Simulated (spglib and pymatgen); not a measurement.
**CoS2 structure problem**

An unreduced description of a crystal follows.

```xyz
12
Lattice="4.7802 -4.1565 4.5302 -5.6316 4.2271 3.2778 -0.6252 -3.8868 3.9383" Properties=species:S:1:pos:R:3 pbc="T T T"
Co    -1.9193    -2.2179     5.2881
Co     0.4707    -4.2962     7.5532
Co    -2.3451    -2.1827     9.1921
Co    -4.7351    -0.1044     6.9270
S     -1.0903    -0.2999     4.2575
S      2.6570    -4.4057     6.9107
S      1.4901    -2.3885     4.7795
S      0.6423    -1.4821     1.6028
S      3.6304    -7.5082     7.9401
S     -2.6889    -1.0842     7.1663
S      0.0766    -2.3171     6.3886
S     -3.8557     0.9330     5.0352
```

Problem. Determine the space group and list the independent atoms.

Solution. Orthorhombic, point group mmm, Pearson symbol oP12; the primitive cell holds 12 atoms. Sites, in one of the equivalent choices of origin:

Space group Pbca (No. 61); a = 5.4444 Å, b = 5.5685 Å, c = 5.5395 Å, α = β = γ = 90.00°

```csv
atom,site,symmetry,x,y,z
Co,4a,-1,0.0000,0.0000,0.0000
S,8c,1,0.3869,0.3880,0.3887
```

Coordinates from mp-850049 of the Materials Project (computed, not measured). By spglib and pymatgen, symprec 0.01 Å.
